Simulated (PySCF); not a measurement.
Gas-phase reaction: 3 Br2 + B2O3 = 2 BBr3 + 3 O

Computed with PySCF and rigid-rotor harmonic-oscillator thermochemistry at 1 bar. † marks an energy on the PBE0/def2-TZVP geometry and frequencies; other levels use their own. MP2 freezes the core. Open shells (unrestricted): O (multiplicity 3); the rest are closed-shell singlets. Spin-orbit splitting is ignored; it lowers the true energy and changes the entropy of O. Br: all electrons, no relativistic terms. MP2 isn't extrapolated to the basis-set limit. Warning, point group unlike the PBE0 one: B2O3 (PBE/def2-SVP).

PBE/def2-SVP gives ΔH°(298 K) = 1152 kJ.

Problem. What do MP2/def2-SVP†, LDA/def2-TZVP†, MP2/def2-TZVPP† give?

Solution. MP2/def2-SVP†: 980 kJ; LDA/def2-TZVP†: 1364 kJ; MP2/def2-TZVPP†: 1038 kJ. For scale, ΔH°(298 K) is 1152 kJ at this level, 1062 kJ at ωB97M-V/def2-TZVP†, and runs from 401 to 2440 kJ over the 20 levels computed († marks an energy on the PBE0/def2-TZVP geometry).
